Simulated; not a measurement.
## S on Au(110): change of the work function

Wanted: Δφ(θ) for S/Au(110), starting from the shortbridge site.

Calculated with an electronic-structure code; plane-wave DFT, PBE-D3(BJ), built-in PAW, in the first sound run; inputs show where later runs differ.

This is a report of a sequence of runs, with most program output left out.

### Step 1. Starting point

The cell holds 5 atoms: 5 Au. Its edges and angles: a = 4.080 Å, b = 2.885 Å, c = 23.770 Å, α = 90.0°, β = 90.0°, γ = 90.0°. Vacuum lies along c.

### Step 2. The clean slab

The bare slab comes first, as the zero from which every change is counted. The two lowest layers are held at bulk places and the upper ones relax. The dipole correction removes the false field that a one-sided slab makes across the periodic vacuum, so each face gets a flat vacuum level of its own.

input.yaml reads:

```yaml
crystal:
  lattice:
    - [4.08, 0.0, 0.0]
    - [0.0, 2.8849956672, 0.0]
    - [0.0, 0.0, 23.7699913345]
  atoms:
    - { symbol: Au, position: [0.0, 0.0, 0.3786286614] }
    - { symbol: Au, position: [0.5, 0.5, 0.4393143307] }
    - { symbol: Au, position: [0.0, 0.0, 0.5] }
    - { symbol: Au, position: [0.5, 0.5, 0.5606856693] }
    - { symbol: Au, position: [0.0, 0.0, 0.6213713386] }
kpoints:
  mp_grid: { grid: [7, 10, 1] }
hamiltonian:
  xc: pbe
  dispersion: d3bj
scf:
  occupations: { method: fermi_dirac, width: 0.1 }
  convergence: { dr2_threshold: 1.0e-08 }
efield:
  axis: 3
  dipole_correction: true
  ramp_position: 0.97
  ramp_width: 0.06
relax:
  f_tol: 0.02
  max_steps: 60
  constraints: [{ sites: [0, 1] }]
output:
  write_potential: true
  write_density: true
  volumetric_format: npy
```

Launch:

```bash
> dft run input.yaml --threads 4 --pin off --max-ram 12288MiB --backend cpu --events-out ev --progress --plain --runs-dir out
```

It took 27 s on 4 threads of Arm Neoverse V2, shared host; peak memory 0.72 GiB; 1.7 min of CPU time.

The steps of the relaxation:

| step | energy less that of the first step (eV) | largest force component (eV/Å) |
| --- | --- | --- |
| 1 | 0.0000 | 0.5948 |
| 2 | -0.0371 | 0.1399 |
| 3 | -0.0397 | 0.0076 |

Forces are held to the 4 operations that the run works with; a distortion that breaks them can't arise in this run.

The atoms that moved most (Å):

| atom | dx | dy | dz | length |
| --- | --- | --- | --- | --- |
| Au4 | 0.000 | 0.000 | 0.151 | 0.151 |
| Au5 | 0.000 | 0.000 | 0.059 | 0.059 |
| Au3 | 0.000 | 0.000 | 0.047 | 0.047 |

Numbers from this step:

```
energy at zero smearing   : -65747.5123 eV
work function, upper face : 4.993 eV
dipole along the normal   : 6.85e-4 e·Å
```

Running mean over 1.442 Å of the planar mean; the ramp of the sawtooth is left out. The electron's electrostatic potential energy less the Fermi level by z:

z (Å), electron's electrostatic potential energy less the Fermi level (eV) and a bar from the least value:
```
        3       5.00 ##############################
        4       5.00 ##############################
        5       5.00 ##############################
        6       4.99 ##############################
        7       4.73 #############################
        8       0.73 #####################
        9      -7.01 ####
       10      -8.33 ##
       11      -8.19 ##
       12      -8.06 ##
       13      -7.84 ###
       14      -9.07 
       15      -6.45 ######
       16       2.02 ########################
       17       4.82 ##############################
       18       4.98 ##############################
       19       4.99 ##############################
       20       4.99 ##############################
```

The relaxation took 3 steps and lowered the energy by 0.040 eV; the largest force on the free atoms ends at 0.0076 eV/Å.

The work function of the upper face is 4.99 eV.

### Step 3. The covered slab, k-mesh 4×5×1, coverage 0.25 ML

System of this step: Au20S (S/Au(110)). The cell holds 21 atoms: 20 Au and 1 S. Its edges and angles: a = 8.160 Å, b = 5.770 Å, c = 25.908 Å, α = 90.0°, β = 90.0°, γ = 90.0°. Vacuum lies along c.

The clean slab as it ended is repeated in the plane and the adsorbate is set on one face; the cell's size fixes the coverage, and the k-mesh shrinks with it to keep the sampling density about even. Adsorbate and upper layers relax, since the dipole depends on the height.

input.yaml reads:

```yaml
crystal:
  lattice:
    - [8.16, 0.0, 0.0]
    - [0.0, 5.7699913344, 0.0]
    - [0.0, 0.0, 25.9083893132]
  atoms:
    - { symbol: Au, position: [0.0, 0.0, 0.3473778277] }
    - { symbol: Au, position: [0.25, 0.25, 0.4030546904] }
    - { symbol: Au, position: [0.0, 0.0, 0.460532783] }
    - { symbol: Au, position: [0.25, 0.25, 0.5202459808] }
    - { symbol: Au, position: [0.0, 0.0, 0.5723742808] }
    - { symbol: Au, position: [0.0, 0.5, 0.3473778277] }
    - { symbol: Au, position: [0.25, 0.75, 0.4030546904] }
    - { symbol: Au, position: [0.0, 0.5, 0.460532783] }
    - { symbol: Au, position: [0.25, 0.75, 0.5202459808] }
    - { symbol: Au, position: [0.0, 0.5, 0.5723742808] }
    - { symbol: Au, position: [0.5, 0.0, 0.3473778277] }
    - { symbol: Au, position: [0.75, 0.25, 0.4030546904] }
    - { symbol: Au, position: [0.5, 0.0, 0.460532783] }
    - { symbol: Au, position: [0.75, 0.25, 0.5202459808] }
    - { symbol: Au, position: [0.5, 0.0, 0.5723742808] }
    - { symbol: Au, position: [0.5, 0.5, 0.3473778277] }
    - { symbol: Au, position: [0.75, 0.75, 0.4030546904] }
    - { symbol: Au, position: [0.5, 0.5, 0.460532783] }
    - { symbol: Au, position: [0.75, 0.75, 0.5202459808] }
    - { symbol: Au, position: [0.5, 0.5, 0.5723742808] }
    - { symbol: S, position: [0.0, 0.25, 0.6526221723] }
kpoints:
  mp_grid: { grid: [4, 5, 1] }
hamiltonian:
  xc: pbe
  dispersion: d3bj
scf:
  occupations: { method: fermi_dirac, width: 0.1 }
  convergence: { dr2_threshold: 1.0e-08 }
efield:
  axis: 3
  dipole_correction: true
  ramp_position: 0.97
  ramp_width: 0.06
relax:
  f_tol: 0.02
  max_steps: 60
  constraints: [{ sites: [0, 1, 5, 6, 10, 11, 15, 16] }]
output:
  bader: true
  dos: { projected: true, e_range: [-8, 4] }
  write_potential: true
  write_density: true
  volumetric_format: npy
  elf: true
```

Elapsed: 7.8 min, on 4 threads; peak memory 6.2 GiB; 30 min of CPU time.

Step by step:

| step | energy less that of the first step (eV) | largest force component (eV/Å) |
| --- | --- | --- |
| 1 | 0.0000 | 2.2213 |
| 2 | -0.4479 | 0.4322 |
| 3 | -0.4610 | 0.1061 |
| 4 | -0.4638 | 0.0256 |
| 5 | -0.4640 | 0.0009 |

The run keeps the 4 symmetry operations that it works with, so distortions that break them were not tested.

The atoms that moved most (Å):

| atom | dx | dy | dz | length |
| --- | --- | --- | --- | --- |
| S21 | 0.000 | 0.000 | -0.218 | 0.218 |
| Au10 | 0.000 | 0.064 | 0.124 | 0.139 |
| Au5 | 0.000 | -0.064 | 0.124 | 0.139 |
| Au3 | 0.000 | 0.007 | 0.051 | 0.051 |
| Au8 | 0.000 | -0.007 | 0.051 | 0.051 |
| Au9 | -0.031 | 0.000 | -0.027 | 0.041 |
| Au19 | 0.031 | 0.000 | -0.027 | 0.041 |
| Au4 | 0.008 | 0.000 | -0.034 | 0.035 |

The relaxed structure:

```xyz
21
Lattice="8.1600 0.0000 0.0000 0.0000 5.7700 0.0000 0.0000 0.0000 25.9084" Properties=species:S:1:pos:R:3
Au    0.0000    0.0000    9.0000
Au    2.0400    1.4425   10.4425
Au    0.0000    0.0070   11.9823
Au    2.0480    1.4425   13.4444
Au    0.0000   -0.0638   14.9532
Au    0.0000    2.8850    9.0000
Au    2.0400    4.3275   10.4425
Au    0.0000    2.8780   11.9823
Au    2.0089    4.3275   13.4514
Au    0.0000    2.9488   14.9532
Au    4.0800    0.0000    9.0000
Au    6.1200    1.4425   10.4425
Au    4.0800   -0.0081   11.9267
Au    6.1120    1.4425   13.4444
Au    4.0800   -0.0053   14.8056
Au    4.0800    2.8850    9.0000
Au    6.1200    4.3275   10.4425
Au    4.0800    2.8931   11.9267
Au    6.1511    4.3275   13.4514
Au    4.0800    2.8903   14.8056
S     0.0000    1.4425   16.6907
```

This step gave:

| Property | Result |
| --- | --- |
| energy at zero smearing | -263892.6223 eV |
| work function, upper face | 5.642 eV |
| work function, lower face | 4.966 eV |
| dipole along the normal | -0.1758 e·Å |
| step between the vacuum levels | 0.6756 eV |

Running mean over 1.442 Å of the planar mean; the ramp of the sawtooth is left out. Table of electron's electrostatic potential energy less the Fermi level by z:

| z (Å) | electron's electrostatic potential energy less the Fermi level (eV) |
| --- | --- |
| 3.5 | 4.97 |
| 4.0 | 4.97 |
| 4.5 | 4.97 |
| 5.0 | 4.96 |
| 5.5 | 4.96 |
| 6.0 | 4.95 |
| 6.5 | 4.90 |
| 7.0 | 4.69 |
| 7.5 | 3.79 |
| 8.0 | 0.675 |
| 8.5 | -3.75 |
| 9.0 | -7.06 |
| 9.5 | -8.13 |
| 10.0 | -8.36 |
| 10.5 | -8.28 |
| 11.0 | -8.06 |
| 11.5 | -8.09 |
| 12.0 | -8.25 |
| 12.5 | -8.21 |
| 13.0 | -8.25 |
| 13.5 | -8.50 |
| 14.0 | -8.53 |
| 14.5 | -8.16 |
| 15.0 | -6.57 |
| 15.5 | -2.97 |
| 16.0 | 0.789 |
| 16.5 | 2.82 |
| 17.0 | 3.67 |
| 17.5 | 4.57 |
| 18.0 | 5.31 |
| 18.5 | 5.57 |
| 19.0 | 5.63 |
| 19.5 | 5.64 |
| 20.0 | 5.64 |
| 20.5 | 5.64 |
| 21.0 | 5.64 |
| 21.5 | 5.64 |
| 22.0 | 5.64 |
| 22.5 | 5.64 |

The density of states has structure finer than the step of the table below, so its rows give means over 0.5 eV, whole bins alone (the curve runs from -8 to 1.98 eV). Peaks (eV: height): -4.87: 101, -4.78: 77.3, -4.63: 64.9, -4.54: 68.9, -4.00: 81.5, -3.88: 97.9, -3.67: 94.8.

Density of states against energy, zero at the Fermi level; means over each step:

energy (eV), density of states (states/eV a cell) and a bar:
```
     -7.5          2 
     -7.0          7 ###
     -6.5         16 ########
     -6.0         29 ###############
     -5.5         31 #################
     -5.0         45 #########################
     -4.5         43 ########################
     -4.0         54 ##############################
     -3.5         39 #####################
     -3.0         47 ##########################
     -2.5         51 ############################
     -2.0         51 #############################
     -1.5         16 ########
     -1.0          6 ##
     -0.5          9 ####
      0.0          7 ###
      0.5          8 ###
      1.0          8 ###
      1.5          6 ##
```

Projected DOS per atom over height of the atomic layer and energy from the Fermi level. Layers: Au4 Au4 Au4 Au4 Au4 S from below.

Ten even steps from '0' (0.01 states/eV) to '9' (3.85 states/eV), each cell a mean:
```
000000
000000
000000
000001
000002
000015
000002
111112
755440
964671
754551
745461
645561
656561
464651
353552
254420
146420
024310
011100
000000
000000
```
Columns: height of the atomic layer (Å) from 9 to 16.7 (not evenly spaced); rows upwards: energy from the Fermi level (eV) from -7.96 to 1.95.

Electrostatic potential energy in the cb plane at fractional x = 0.000, with atoms of Au and S within 0.2 Å of it. With pseudopotentials it is smooth inside the atoms' cores, unlike the true potential.

Ten even steps from '0' (-48 eV) to '9' (8 eV), each cell a mean:
```
84000279850001688610005899999999999999999999
97312689974125899741137999999999999999999999
99877899998778999986679999999999999999999999
99989999999889999998899999999999999999999999
99877899998778999976679999999999999999999999
97312589974125899741137999999999999999999999
84000279850001688610005899999999999999999999
83000179840001588510005899999999999999999999
85100489862002799731026777899999999999999999
98645799986447899876577433589999999999999999
99888999998888999998886233379999999999999999
99888999998888999998886233379999999999999999
98645799986457899876577423589999999999999999
85100489861002799730026877899999999999999999
83000179840000588510005899999999999999999999
```
Columns run along c (16.0 Å, from fractional 0.30 to 0.92 of the cell; values clipped at the 3rd and 97th percentile), rows up along b (5.8 Å). Atoms in or near the plane, at fractional coordinates: Au at (0.35, 0.00), Au at (0.46, 0.00), Au at (0.58, 0.99), Au at (0.35, 0.50), Au at (0.46, 0.50), Au at (0.58, 0.51), S at (0.64, 0.25).

Valence density in the cb plane at fractional x = 0.000, with atoms of Au and S within 0.2 Å of it. It is the smooth field of the valence electrons, not physical close to the nuclei.

Values in units of 1e0 e/Å³, 8 rows by 16 columns, each cell a mean:
```
1.9 6.4 0.6 1.9 6.3 0.5 2.2 7.1 0.5 0.0 0.0 0.0 0.0 0.0 0.0 0.0
0.2 0.6 0.2 0.2 0.5 0.2 0.3 0.7 0.1 0.0 0.0 0.0 0.0 0.0 0.0 0.0
0.4 1.2 0.2 0.4 1.1 0.2 0.5 1.5 0.2 0.0 0.0 0.0 0.0 0.0 0.0 0.0
2.6 8.8 0.7 2.6 8.7 0.7 2.9 9.2 0.7 0.0 0.0 0.0 0.0 0.0 0.0 0.0
1.9 6.5 0.6 2.0 6.5 0.6 1.8 5.5 0.8 0.4 0.0 0.0 0.0 0.0 0.0 0.0
0.2 0.5 0.1 0.2 0.5 0.1 0.2 0.5 0.8 0.8 0.1 0.0 0.0 0.0 0.0 0.0
0.4 1.2 0.2 0.5 1.3 0.2 0.4 1.0 0.9 0.8 0.1 0.0 0.0 0.0 0.0 0.0
2.6 8.8 0.7 2.7 8.9 0.7 2.6 8.0 0.8 0.2 0.0 0.0 0.0 0.0 0.0 0.0
```
Columns run along c (16.0 Å, from fractional 0.30 to 0.92 of the cell), rows up along b (5.8 Å). Atoms in or near the plane, at fractional coordinates: Au at (0.35, 0.00), Au at (0.46, 0.00), Au at (0.58, 0.99), Au at (0.35, 0.50), Au at (0.46, 0.50), Au at (0.58, 0.51), S at (0.64, 0.25).

ELF in the cb plane at fractional x = 0.000, with atoms of Au and S within 0.2 Å of it. It is the smooth field of the valence electrons, not physical close to the nuclei.

Ten even steps from '0' (0.00) to '9' (0.88), each cell a mean:
```
35677532246776422367764322110000000000000000
34555421134554222245654321000000000000000000
22333211122332211223332210000000000000000000
12222211112222111222222100000000000000000000
22333211122332211223433210000000000000000000
34555421135554322245654321000000000000000000
35677532246776422367764322210000000000000000
35687532246876422467864345542100000000000000
34666532245665322356643688875210000000000000
23444321123443211234336878997410000000000000
22222211112222111122247613998520000000000000
22222211112222111122247513998520000000000000
23444321123443211234336888997410000000000000
34666532245665322356643688875210000000000000
35687532246876422467864345542100000000000000
```
Columns run along c (16.0 Å, from fractional 0.30 to 0.92 of the cell), rows up along b (5.8 Å). Atoms in or near the plane, at fractional coordinates: Au at (0.35, 0.00), Au at (0.46, 0.00), Au at (0.58, 0.99), Au at (0.35, 0.50), Au at (0.46, 0.50), Au at (0.58, 0.51), S at (0.64, 0.25).

The relaxation took 5 steps and lowered the energy by 0.46 eV; the largest force on the free atoms ends at 9.2e-4 eV/Å.

By hand: a sheet of dipoles makes a step −p/(ε₀A) in the electron's potential. With e/ε₀ = 180.95 V·Å, p = -0.1758 e·Å and A = 47.08 Å², that is −180.95 × (-0.1758) / 47.08 = +0.676 eV, and the two vacuum levels of the run differ by +0.676 eV.

The covered face has 5.64 eV, +0.65 eV against the clean one; the bare back face has moved by -0.04 eV, a measure of how thin the slab is.

### Step 4. The covered slab, k-mesh 4×5×1, coverage 0.5 ML

System of this step: Au10S (S/Au(110)). The cell holds 22 atoms: 20 Au and 2 S. Its edges and angles: a = 8.160 Å, b = 5.770 Å, c = 25.908 Å, α = 90.0°, β = 90.0°, γ = 90.0°. Vacuum lies along c.

Another coverage, to see how the dipoles act on each other as their distance changes.

Changes to input.yaml since step 3:

```diff
@@ -27,2 +27,3 @@
     - { symbol: S, position: [0.0, 0.25, 0.6526221723] }
+    - { symbol: S, position: [0.5, 0.75, 0.6526221723] }
 kpoints:
@@ -50,2 +51 @@
   volumetric_format: npy
-  elf: true
```

Run time: 8.1 min. Hardware: 4 threads; peak memory 6.3 GiB; 31 min of CPU time.

The steps of the relaxation:

| step | energy less that of the first step (eV) | largest force component (eV/Å) |
| --- | --- | --- |
| 1 | 0.0000 | 2.3180 |
| 2 | -0.9496 | 0.4802 |
| 3 | -0.9817 | 0.1441 |
| 4 | -0.9864 | 0.0213 |
| 5 | -0.9866 | 0.0011 |

Forces are held to the 8 operations that the run works with; a distortion that breaks them can't arise in this run.

The atoms that moved most (Å):

| atom | dx | dy | dz | length |
| --- | --- | --- | --- | --- |
| S21 | 0.000 | 0.000 | -0.262 | 0.262 |
| S22 | 0.000 | 0.000 | -0.262 | 0.262 |
| Au10 | 0.000 | 0.059 | 0.083 | 0.102 |
| Au20 | 0.000 | -0.059 | 0.083 | 0.102 |
| Au15 | 0.000 | 0.059 | 0.083 | 0.102 |
| Au5 | 0.000 | -0.059 | 0.083 | 0.102 |
| Au19 | 0.043 | 0.000 | -0.061 | 0.074 |
| Au4 | 0.043 | 0.000 | -0.061 | 0.074 |

Final coordinates:

```xyz
22
Lattice="8.1600 0.0000 0.0000 0.0000 5.7700 0.0000 0.0000 0.0000 25.9084" Properties=species:S:1:pos:R:3
Au    0.0000    0.0000    9.0000
Au    2.0400    1.4425   10.4425
Au    0.0000    0.0165   11.9710
Au    2.0829    1.4425   13.4180
Au    0.0000   -0.0594   14.9121
Au    0.0000    2.8850    9.0000
Au    2.0400    4.3275   10.4425
Au    0.0000    2.8685   11.9710
Au    1.9971    4.3275   13.4180
Au    0.0000    2.9444   14.9121
Au    4.0800    0.0000    9.0000
Au    6.1200    1.4425   10.4425
Au    4.0800   -0.0165   11.9710
Au    6.0771    1.4425   13.4180
Au    4.0800    0.0594   14.9121
Au    4.0800    2.8850    9.0000
Au    6.1200    4.3275   10.4425
Au    4.0800    2.9015   11.9710
Au    6.1629    4.3275   13.4180
Au    4.0800    2.8256   14.9121
S     0.0000    1.4425   16.6468
S     4.0800    4.3275   16.6468
```

This step gave:

```
energy at zero smearing        : -264795.1517 eV
work function, upper face      : 6.068 eV
work function, lower face      : 4.989 eV
dipole along the normal        : -0.2807 e·Å
step between the vacuum levels : 1.079 eV
```

The density of states has structure finer than the step of the table below, so its rows give means over 0.5 eV, whole bins alone (the curve runs from -8 to 1.98 eV). Peaks (eV: height): -4.81: 77.9, -4.00: 72.2, -3.88: 142, -3.22: 71.9, -3.07: 66.7, -2.71: 77.9, -2.35: 74.7.

Density of states against energy, zero at the Fermi level; means over each step:

| energy (eV) | density of states (states/eV a cell) |
| --- | --- |
| -7.5 | 2.03 |
| -7.0 | 5.99 |
| -6.5 | 16.5 |
| -6.0 | 26.9 |
| -5.5 | 32.5 |
| -5.0 | 37.7 |
| -4.5 | 43.6 |
| -4.0 | 56.0 |
| -3.5 | 39.2 |
| -3.0 | 46.7 |
| -2.5 | 50.1 |
| -2.0 | 49.2 |
| -1.5 | 17.8 |
| -1.0 | 7.86 |
| -0.5 | 11.0 |
| 0.0 | 8.44 |
| 0.5 | 8.22 |
| 1.0 | 6.76 |
| 1.5 | 6.06 |

Projected DOS per atom over height of the atomic layer and energy from the Fermi level. Layers: Au4 Au4 Au4 Au4 Au4 S2 from below.

Ten even steps from '0' (0.01 states/eV) to '9' (3.99 states/eV), each cell a mean:
```
000000
000000
000001
000001
000003
000015
000012
111111
755420
964651
643551
744451
646571
555561
474661
253451
244430
135320
023210
011100
000000
000000
```
Columns: height of the atomic layer (Å) from 9 to 16.6 (not evenly spaced); rows upwards: energy from the Fermi level (eV) from -7.96 to 1.95.

The relaxation took 5 steps and lowered the energy by 0.99 eV; the largest force on the free atoms ends at 0.0011 eV/Å.

The covered face has 6.07 eV, +1.07 eV against the clean one; the bare back face has moved by -0.01 eV, a measure of how thin the slab is.

### Step 5. Adsorbate added, k-mesh 7×10×1, coverage 1 ML

System of this step: Au5S (S/Au(110)). The cell holds 6 atoms: 5 Au and 1 S. Its edges and angles: a = 4.080 Å, b = 2.885 Å, c = 25.908 Å, α = 90.0°, β = 90.0°, γ = 90.0°. Vacuum lies along c.

input.yaml, the sections that differ from step 4:

```yaml
crystal:
  lattice:
    - [4.08, 0.0, 0.0]
    - [0.0, 2.8849956672, 0.0]
    - [0.0, 0.0, 25.9083893132]
  atoms:
    - { symbol: Au, position: [0.0, 0.0, 0.3473778277] }
    - { symbol: Au, position: [0.5, 0.5, 0.4030546904] }
    - { symbol: Au, position: [0.0, 0.0, 0.460532783] }
    - { symbol: Au, position: [0.5, 0.5, 0.5202459808] }
    - { symbol: Au, position: [0.0, 0.0, 0.5723742808] }
    - { symbol: S, position: [0.0, 0.5, 0.6526221723] }
kpoints:
  mp_grid: { grid: [7, 10, 1] }
relax:
  f_tol: 0.02
  max_steps: 60
  constraints: [{ sites: [0, 1] }]
output:
  bader: true
  write_potential: true
  write_density: true
  volumetric_format: npy
# hamiltonian, scf, efield: as in step 4
```

Wall time 49 s (4 threads); peak memory 0.81 GiB; 3.1 min of CPU time.

This run has no spin polarisation although its electron count is odd.

Step by step:

| step | energy less that of the first step (eV) | largest force component (eV/Å) |
| --- | --- | --- |
| 1 | 0.0000 | 1.1494 |
| 2 | -0.0987 | 0.4686 |
| 3 | -0.1293 | 0.0984 |
| 4 | -0.1306 | 0.0029 |

The run keeps the 4 symmetry operations that it works with, so distortions that break them were not tested.

The atoms that moved most (Å):

| atom | dx | dy | dz | length |
| --- | --- | --- | --- | --- |
| Au5 | 0.000 | 0.000 | 0.116 | 0.116 |
| S6 | 0.000 | 0.000 | -0.068 | 0.068 |
| Au4 | 0.000 | 0.000 | -0.063 | 0.063 |
| Au3 | 0.000 | 0.000 | 0.056 | 0.056 |

Final coordinates:

```xyz
6
Lattice="4.0800 0.0000 0.0000 0.0000 2.8850 0.0000 0.0000 0.0000 25.9084" Properties=species:S:1:pos:R:3
Au    0.0000    0.0000    9.0000
Au    2.0400    1.4425   10.4425
Au    0.0000    0.0000   11.9877
Au    2.0400    1.4425   13.4156
Au    0.0000    0.0000   14.9454
S     0.0000    1.4425   16.8402
```

The relaxation took 4 steps and lowered the energy by 0.13 eV; the largest force on the free atoms ends at 0.0029 eV/Å.

The covered face has 5.90 eV, +0.91 eV against the clean one; the bare back face has moved by +0.07 eV, a measure of how thin the slab is.

(Part 1 of 2 ends here.)

[Logs are printed without paths, hosts, clocks, repeated set-up lines and the standing remarks that a program may print on its own settings, such as how far it seeks lower states.]

[Hosts, paths, dates, database ids (printed as entryN), source tags and the programs' standing remarks are cut or masked in the printed files.]

[Maps of the electrostatic potential energy from the program leave out the sawtooth potential of an applied field or a dipole correction, so their vacuum need not be flat; planar profiles and work functions include it.]

[The density of states shown here was stored with 400 of the rows of the run's finer table, so its peaks can read low, often by over a quarter, or be missed, and its means over a window can be off by a tenth or more.]
